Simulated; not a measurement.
Species: C2H4OS, charge 0, singlet. C2H4OS (2-sulfanylacetaldehyde, SMILES O=CCS).
B3LYP-D3(BJ)/def2-TZVP minimum from the program:
```
C
H 1 1.0883
H 1 1.0907 2 109.43
C 1 1.5078 2 109.78 3 122.01
O 4 1.2014 1 124.07 2 -0.56
H 4 1.1099 5 121.19 1 -178.66
S 1 1.8317 2 106.93 3 -118.63
H 7 1.3435 1 96.87 2 165.32
```
Charge 0, spin multiplicity 1.

Quantity: atomisation energy (electronic, to ground-state atoms), in kcal/mol. Radicals and triplets start from unrestricted determinants; spin-orbit coupling is neglected. CBS(X,Y): correlation extrapolated as X^-3, Hartree-Fock from the larger set. A bracket is a step between two methods taken in the basis named. The functionals are non-relativistic, so their misses hold any scalar relativity. Double hybrids freeze cores in their MP2 part. '+ core + X2C': CCSD(T) terms for core correlation (cc-pwCVTZ, 1s frozen past Ne) and scalar relativity (cc-pVTZ-DK). Where a partner has so few electrons that a lower coupled-cluster level is exact, that level stands in.

CCSD(T)/CBS(cc-pV(T+d)Z,cc-pV(Q+d)Z) + [CCSDT(Q) - CCSD(T)]/cc-pV(D+d)Z + core + X2C gives 734.1 kcal/mol.

Question: What does PBE/def2-TZVPD give here, and how do the other levels compare?

Answer: PBE gives 752.6 kcal/mol, 18.5 kcal/mol above it. Differences of the others: r2SCAN/def2-TZVPD -0.4; B3LYP/def2-TZVPD -8.7; PBE0/def2-TZVPD -1.1; B2PLYP/def2-TZVPD -12.1; CCSD(T)/CBS(cc-pV(T+d)Z,cc-pV(Q+d)Z) + core + X2C -0.9 kcal/mol. Nearer than PBE: r2SCAN/def2-TZVPD, B3LYP/def2-TZVPD, PBE0/def2-TZVPD, B2PLYP/def2-TZVPD, CCSD(T)/CBS(cc-pV(T+d)Z,cc-pV(Q+d)Z) + core + X2C.
